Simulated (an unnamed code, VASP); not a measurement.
**NiO in two plane-wave programs**

Aim: how closely do two programs agree when they are given the same cell, functional and k mesh? The cell comes out of the VASP series on this material, whose earlier steps may have relaxed, scaled or displaced it; both programs get it as it stands.

Program: the unnamed code. Level of theory: plane waves, with VASP 6.6.1 beside it; relaxation of cell and atoms at PBEsol, DFT+U and relaxation of cell and atoms at r2SCAN, DFT+U. Results are calculated unless marked as measured.

**1. The starting structure**

The structure is cubic, space group Fm-3m (No. 225). Conventional cell: a = 4.122 Å, b = 4.122 Å, c = 4.122 Å, α = 90.00°, β = 90.00°, γ = 90.00°. Ni has 6 O at 2.06 Å nearest. Nearest to O lie 6 Ni at 2.06 Å. Farther neighbours and most contacts between anions are not listed.

Structure file:

```xyz
2
Lattice="0.0000 2.0612 2.0612 2.0612 0.0000 2.0612 2.0612 2.0612 0.0000" Properties=species:S:1:pos:R:3 pbc="T T T"
Ni    0.0000    0.0000    0.0000
O     2.0612    2.0612    2.0612
```

**2. VASP: relaxation of cell and atoms, PBEsol, DFT+U**

The relaxed volume is the usual yardstick between codes: its relative difference is about their pressure difference at one cell divided by the bulk modulus.

Lines of VASP's logs that name or quote its potential files are left out.

Contents of INCAR:

```
SYSTEM = NiO
PREC = Accurate
ENCUT = 520
EDIFF = 1E-07
NELM = 100
ISMEAR = 0
SIGMA = 0.03
LREAL = .FALSE.
ALGO = Normal
GGA = PS
NBANDS = 16
ISPIN = 2
MAGMOM = 1 0
LDAU = .TRUE.
LDAUTYPE = 2
LDAUL = 2 -1
LDAUU = 6.2 0
LDAUJ = 0 0
LDAUPRINT = 1
LASPH = .TRUE.
LMAXMIX = 4
LORBIT = 11
LWAVE = .FALSE.
LCHARG = .FALSE.
KPAR = 4
IBRION = 2
NSW = 50
ISIF = 3
EDIFFG = -0.002
```

Contents of POSCAR:

```
NiO
1.0
    0.0000000000      2.0611873633      2.0611873633
    2.0611873633      0.0000000000      2.0611873633
    2.0611873633      2.0611873633      0.0000000000
Ni O
1 1
Direct
    0.0000000000      0.0000000000      0.0000000000
    0.5000000000      0.5000000000      0.5000000000
```

Contents of KPOINTS:

```
Automatic mesh
0
Gamma
12 12 12
0 0 0
```

The projector-augmented-wave data sets are Ni and O (PBE family, release 64).

The run is started by

```console
mpirun -np 4 vasp_std
```

Numbers of over 12 decimals in the logs are rounded to 6 here.

The log of the run:

```text
[banner, memory and clock lines left out]
running    4 mpi-ranks, on    1 nodes
 distrk:  each k-point on    1 cores,    4 groups
 distr:  one band on    1 cores,    1 groups

 POSCAR found type information on POSCAR NiO
 POSCAR found :  2 types and       2 ions
|                                                                             |
|               ----> ADVICE to this user running VASP <----                  |
|                                                                             |
|     You enforced a specific xc type in the INCAR file but a different       |
|     [... a line on the potential file left out ...]
|     I HOPE YOU KNOW WHAT YOU ARE DOING!                                     |
|                                                                             |

 LDA part: xc-table for (Slater+PW92), standard interpolation
 POSCAR, INCAR and KPOINTS ok, starting setup
 FFT: planning ... GRIDC
 FFT: planning ... GRID_SOFT
 FFT: planning ... GRID
 WAVECAR not read
 entering main loop
       N       E                     dE             d eps       ncg     rms          rms(c)
DAV:   1     0.759276729849E+02    0.75928E+02   -0.74315E+03  4912   0.126E+03
DAV:   2    -0.607227724937E+01   -0.82000E+02   -0.72410E+02  5128   0.249E+02
DAV:   3    -0.100139713516E+02   -0.39417E+01   -0.38737E+01  5472   0.584E+01
DAV:   4    -0.100439164108E+02   -0.29945E-01   -0.29940E-01  5568   0.493E+00
DAV:   5    -0.100444015043E+02   -0.48509E-03   -0.48509E-03  5576   0.617E-01    0.177E+01
DAV:   6    -0.105631509241E+02   -0.51875E+00   -0.13125E+01  5344   0.759E+01    0.199E+01
DAV:   7    -0.107286444538E+02   -0.16549E+00   -0.10277E+00  5144   0.244E+01    0.102E+01
DAV:   8    -0.109020749297E+02   -0.17343E+00   -0.16603E-01  5720   0.429E+00    0.606E+00
DAV:   9    -0.109883496261E+02   -0.86275E-01   -0.54712E-02  5736   0.732E+00    0.441E-01
DAV:  10    -0.109930978940E+02   -0.47483E-02   -0.23789E-02  6152   0.207E+00    0.459E-01
DAV:  11    -0.109932329206E+02   -0.13503E-03   -0.23451E-03  5776   0.933E-01    0.142E-01
DAV:  12    -0.109936170880E+02   -0.38417E-03   -0.21108E-04  5072   0.492E-01    0.474E-02
DAV:  13    -0.109936635587E+02   -0.46471E-04   -0.72138E-05  6520   0.152E-01    0.153E-02
DAV:  14    -0.109936677161E+02   -0.41574E-05   -0.20652E-05  6352   0.526E-02    0.571E-03
DAV:  15    -0.109936678370E+02   -0.12090E-06   -0.12882E-06  5832   0.159E-02    0.310E-03
DAV:  16    -0.109936678079E+02    0.29143E-07   -0.12382E-07  3496   0.387E-03
   1 F= -.10993668E+02 E0= -.10993668E+02  d E =-.109937E+02  mag=     2.0000
 curvature:   0.00 expect dE= 0.000E+00 dE for cont linesearch  0.000E+00
 trial: gam= 0.00000 g(F)=  0.272E-60 g(S)=  0.178E-09 ort = 0.000E+00 (trialstep = 0.100E+01)
 search vector abs. value=  0.278E-09
 reached required accuracy - stopping structural energy minimisation
```

Hardware: 4 MPI ranks of AMD EPYC 7R43 (Zen 3), shared host.

OUTCAR, selected parts (step 2):

```text
ion  position               nearest neighbor table
   1  0.000  0.000  0.000-   2 2.06   2 2.06   2 2.06   2 2.06   2 2.06   2 2.06
   2  0.500  0.500  0.500-   1 2.06   1 2.06   1 2.06   1 2.06   1 2.06   1 2.06

  LATTYP: Found a face centered cubic cell.
 ALAT       =     4.1223747266

 Subroutine GETGRP returns: Found 48 space group operations
 (whereof 48 operations were pure point group operations)

The static configuration has the point symmetry O_h .

 Found     72 irreducible k-points:

   k-points           NKPTS =     72   k-points in BZ     NKDIM =     72   number of bands    NBANDS=     16

   dimension x,y,z NGX =    24 NGY =   24 NGZ =   24
   dimension x,y,z NGXF=    48 NGYF=   48 NGZF=   48

   ENCUT  =  520.0 eV  38.22 Ry    6.18 a.u.   5.42  5.42  5.42*2*pi/ulx,y,z

   NELECT =      16.0000    total number of electrons

 k-points in reciprocal lattice and weights: Automatic mesh
   0.00000000  0.00000000  0.00000000       0.001
   0.08333333  0.00000000  0.00000000       0.005
   0.16666667  0.00000000  0.00000000       0.005
   0.25000000  0.00000000  0.00000000       0.005
   0.33333333  0.00000000  0.00000000       0.005
   0.41666667  0.00000000  0.00000000       0.005
   0.50000000  0.00000000  0.00000000       0.002
   0.08333333  0.08333333  0.00000000       0.003
   0.16666667  0.08333333  0.00000000       0.014
[...]
-0.33333333  0.50000000  0.16666667       0.007
  -0.25000000  0.50000000  0.25000000       0.003

atom =   1  type =  1  l = 2

 onsite density matrix

spin component  1

  0.9849 -0.0000 -0.0000 -0.0000  0.0000
 -0.0000  0.9849  0.0000 -0.0000 -0.0000
 -0.0000  0.0000  1.0460 -0.0000 -0.0000
 -0.0000 -0.0000 -0.0000  0.9849  0.0000
  0.0000 -0.0000 -0.0000  0.0000  1.0460

spin component  2

  0.9832 -0.0000 -0.0000 -0.0000  0.0000
 -0.0000  0.9832  0.0000 -0.0000 -0.0000
 -0.0000  0.0000  0.1543 -0.0000 -0.0000
 -0.0000 -0.0000 -0.0000  0.9832 -0.0000
  0.0000 -0.0000 -0.0000 -0.0000  0.1543

 occupancies and eigenvectors

  o =  0.1543  v =  0.0000  0.0000  0.0000  0.0000  0.0000  0.0000 -0.0000  1.0000 -0.0000  0.0016      0.0000  0.0000  0.0000  0.0000  0.0000  0.0000  0.0000  0.0000  0.0000  0.0000
  o =  0.1543  v =  0.0000  0.0000  0.0000  0.0000  0.0000  0.0000 -0.0000  0.0016 -0.0000 -1.0000      0.0000  0.0000  0.0000  0.0000  0.0000  0.0000  0.0000  0.0000  0.0000  0.0000
  o =  0.9832  v =  0.0000  0.0000  0.0000  0.0000  0.0000  1.0000  0.0000  0.0000  0.0000  0.0000      0.0000  0.0000  0.0000  0.0000  0.0000  0.0000  0.0000  0.0000  0.0000  0.0000
  o =  0.9832  v =  0.0000  0.0000  0.0000  0.0000  0.0000  0.0000  0.3963 -0.0000 -0.9181  0.0000      0.0000  0.0000  0.0000  0.0000  0.0000  0.0000  0.0000  0.0000  0.0000  0.0000
  o =  0.9832  v =  0.0000  0.0000  0.0000  0.0000  0.0000  0.0000  0.9181  0.0000  0.3963 -0.0000      0.0000  0.0000  0.0000  0.0000  0.0000  0.0000  0.0000  0.0000  0.0000  0.0000
  o =  0.9849  v =  1.0000  0.0000  0.0000  0.0000  0.0000  0.0000  0.0000  0.0000  0.0000  0.0000      0.0000  0.0000  0.0000  0.0000  0.0000  0.0000  0.0000  0.0000  0.0000  0.0000
  o =  0.9849  v =  0.0000  0.2969 -0.0000 -0.9549  0.0000  0.0000  0.0000  0.0000  0.0000  0.0000      0.0000  0.0000  0.0000  0.0000  0.0000  0.0000  0.0000  0.0000  0.0000  0.0000
  o =  0.9849  v =  0.0000  0.9549 -0.0000  0.2969 -0.0000  0.0000  0.0000  0.0000  0.0000  0.0000      0.0000  0.0000  0.0000  0.0000  0.0000  0.0000  0.0000  0.0000  0.0000  0.0000
  o =  1.0460  v =  0.0000 -0.0000  0.0005  0.0000  1.0000  0.0000  0.0000  0.0000  0.0000  0.0000      0.0000  0.0000  0.0000  0.0000  0.0000  0.0000  0.0000  0.0000  0.0000  0.0000
  o =  1.0460  v =  0.0000 -0.0000 -1.0000  0.0000  0.0005  0.0000  0.0000  0.0000  0.0000  0.0000      0.0000  0.0000  0.0000  0.0000  0.0000  0.0000  0.0000  0.0000  0.0000  0.0000

 average (electrostatic) potential at core
       1 -83.6954       2 -67.1386

 E-fermi :   7.3458

 spin component 1
 k-point     1 :       0.0000    0.0000    0.0000
  band No.  band energies     occupation
    ...
      5       2.1662      1.00000
      6       2.1662      1.00000
      7       5.5892      1.00000
      8       5.5892      1.00000
      9       5.5892      1.00000
     10      10.1136      0.00000
     11      25.1532      0.00000
     12      25.1532      0.00000
     13      25.1532      0.00000
     14      26.1173      0.00000
    ...

 k-point     2 :       0.0833    0.0000    0.0000
  band No.  band energies     occupation
    ...
      5       2.1859      1.00000
      6       2.1859      1.00000
      7       5.1747      1.00000
      8       5.7322      1.00000
      9       5.7322      1.00000
     10      10.6396      0.00000
     11      23.3659      0.00000
     12      25.1584      0.00000
     13      25.1584      0.00000
     14      27.7897      0.00000
    ...

 k-point     3 :       0.1667    0.0000    0.0000
  band No.  band energies     occupation
    ...
      5       2.2701      1.00000
      6       2.2701      1.00000
      7       4.4756      1.00000
      8       6.0851      1.00000
      9       6.0851      1.00000
     10      11.7497      0.00000
     11      21.4482      0.00000
     12      24.8947      0.00000
     13      24.8947      0.00000
     14      28.3424      0.00000
    ...

 k-point     4 :       0.2500    0.0000    0.0000
  band No.  band energies     occupation
    ...
      5       2.4175      1.00000
      6       2.4176      1.00000
      7       4.0944      1.00000
      8       6.5055      1.00000
      9       6.5055      1.00000
     10      12.8640      0.00000
     11      19.9376      0.00000
     12      24.0895      0.00000
     13      24.0895      0.00000
     14      28.5532      0.00000
    ...

 k-point     5 :       0.3333    0.0000    0.0000
  band No.  band energies     occupation
    ...
      5       2.5813      1.00000
      6       2.5813      1.00000
      7       4.0345      1.00000
      8       6.8799      1.00000
      9       6.8800      1.00000
     10      13.6172      0.00000
     11      19.0100      0.00000
     12      23.1954      0.00000
     13      23.1954      0.00000
     14      28.3999      0.00000
    ...

 k-point     6 :       0.4167    0.0000    0.0000
  band No.  band energies     occupation
    ...
      5       2.7072      1.00000
      6       2.7072      1.00000
      7       4.0928      1.00000
      8       7.1342      1.00000
      9       7.1342      1.00000
     10      13.8789      0.00000
     11      18.6891      0.00000
     12      22.5683      0.00000
     13      22.5683      0.00000
     14      28.3755      0.00000
    ...

  Total       -0.0000496     -0.0000496     -0.0000496     -0.0000000     -0.0000000      0.0000000
  in kB       -0.0045399     -0.0045399     -0.0045399     -0.0000000     -0.0000000      0.0000000
  external PRESSURE =      -0.0045399 kB  Pullay stress =       0.0000000 kB

  energy-cutoff  :      520.00
  volume of cell :       17.51
      direct lattice vectors                 reciprocal lattice vectors
     0.000000000  2.061187363  2.061187363    -0.242578627  0.242578627  0.242578627
     2.061187363  0.000000000  2.061187363     0.242578627 -0.242578627  0.242578627
     2.061187363  2.061187363  0.000000000     0.242578627  0.242578627 -0.242578627

 POSITION                                       TOTAL-FORCE (eV/Angst)
 -----------------------------------------------------------------------------------
      0.00000      0.00000      0.00000         0.000000     -0.000000     -0.000000
      2.06119      2.06119      2.06119        -0.000000      0.000000      0.000000
 -----------------------------------------------------------------------------------
    total drift:                                0.000000     -0.000000     -0.000000

  FREE ENERGIE OF THE ION-ELECTRON SYSTEM (eV)
  ---------------------------------------------------
  free  energy   TOTEN  =       -10.9936678079 eV

  energy  without entropy=      -10.9936678079  energy(sigma->0) =      -10.99366781

 reached required accuracy - stopping structural energy minimisation

 total charge
# of ion       s       p       d       tot
------------------------------------------
    1        0.361   0.464   8.274   9.099
    2        1.541   3.481   0.000   5.022
--------------------------------------------------
tot          1.902   3.945   8.274  14.121

 magnetization (x)
# of ion       s       p       d       tot
------------------------------------------
    1        0.011   0.014   1.785   1.810
    2        0.019   0.167   0.000   0.187
--------------------------------------------------
tot          0.030   0.181   1.785   1.997

[... 6 further parts left out ...]
```

(Part 1 of 2 ends here.)

[Lines on the potential files, build, host, timing and source positions are cut from VASP's logs without a mark.]

[Logs are printed without paths, hosts, clocks, repeated set-up lines and the standing remarks that a program may print on its own settings, such as how far it seeks lower states.]

[Hosts, paths, dates, database ids (printed as entryN), source tags and the programs' standing remarks are cut or masked in the printed files.]
